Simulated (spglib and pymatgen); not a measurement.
Space group I4/mcm (No. 140); a = b = 8.5138 Å, c = 12.9027 Å, α = β = γ = 90.00°

```csv
atom,site,symmetry,x,y,z
Tl,16l,..m,0.1495,0.3505,0.1555
Sn,4c,4/m..,0.0000,0.0000,0.0000
Se,4a,422,0.0000,0.0000,0.2500
Se,8h,m.2m,0.3350,0.1650,0.0000
```

In the conventional cell, repeated periodically, the Se atom at (0.3350, 0.1650, 0.0000) of the first cell is replaced by Sc; no atom relaxes.

Task: Which space group has the crystal after this change?

Result: Orthorhombic, point group mm2 (order 4, from 16), Pearson symbol oS64. Sites in one of the equivalent settings:

Space group Amm2 (No. 38); a = 12.9027 Å, b = 12.0404 Å, c = 12.0404 Å, α = 90.00°, β = 90.00°, γ = 90.00°

| atom | site | symmetry | x | y | z |
|---|---|---|---|---|---|
| Tl | 8f | 1 | 0.3445 | 0.3505 | 0.0000 |
| Tl | 8f | 1 | 0.1555 | 0.1495 | 0.0000 |
| Tl | 4c | .m. | 0.3445 | 0.0000 | 0.8505 |
| Tl | 4c | .m. | 0.1555 | 0.0000 | 0.6495 |
| Tl | 4c | .m. | 0.3445 | 0.0000 | 0.1495 |
| Tl | 4c | .m. | 0.1555 | 0.0000 | 0.3505 |
| Sn | 4d | m.. | 0.0000 | 0.2500 | 0.2500 |
| Se | 8f | 1 | 0.2500 | 0.2500 | 0.2500 |
| Se | 4d | m.. | 0.0000 | 0.3350 | 0.0000 |
| Se | 2a | mm2 | 0.0000 | 0.0000 | 0.1650 |
| Sc | 2a | mm2 | 0.0000 | 0.0000 | 0.8350 |
| Sn | 4e | m.. | 0.5000 | 0.2500 | 0.2500 |
| Se | 4e | m.. | 0.5000 | 0.3350 | 0.5000 |
| Se | 2b | mm2 | 0.5000 | 0.5000 | 0.1650 |
| Se | 2b | mm2 | 0.5000 | 0.5000 | 0.8350 |

Structure: Materials Project mp-1105814, relaxed with DFT. By spglib and pymatgen, symprec 0.01 Å.
